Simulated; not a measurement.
Input for the program: R-CCSD(T)/def2-TZVPP on CH3FOPb (SMILES C[O][Pb][F]), a point of a torsion scan. Elements past Kr take the def2 small-core potentials; no spin–orbit coupling. The run froze 12 orbitals, filled d shells among them.

Input for the program:
```yaml
crystal:
  periodic: [false, false, false]
  atoms:
    - {symbol: C, position_ang: [-1.05362317, -0.10586684, 0.19572434]}
    - {symbol: O, position_ang: [0.11203544, 0.64552674, 0.18975283]}
    - {symbol: Pb, position_ang: [2.09906378, 0.99156720, -0.12904497]}
    - {symbol: F, position_ang: [2.70756394, -0.23683632, -1.74731690]}
    - {symbol: H, position_ang: [-1.02091314, -0.91052650, -0.54720606]}
    - {symbol: H, position_ang: [-1.91064351, 0.54124501, -0.02644483]}
    - {symbol: H, position_ang: [-1.20339757, -0.54721427, 1.18838266]}
basis:
  gaussian:
    orbitals: def2-TZVPP
magnetization: {spin_polarized: false}
correlation: {method: ccsd_t, electrons: outside_noble_gas}
scf: {lower_state_search: off}
```

Task: Give the final energy of this run.

Result: -406.6634 hartree (reference determinant -405.8702, T1 diagnostic 0.019).

Task: How many basis functions does it have, and what does it roughly cost on one machine?

Result: 185 functions; about 50 core-seconds (a rough figure).
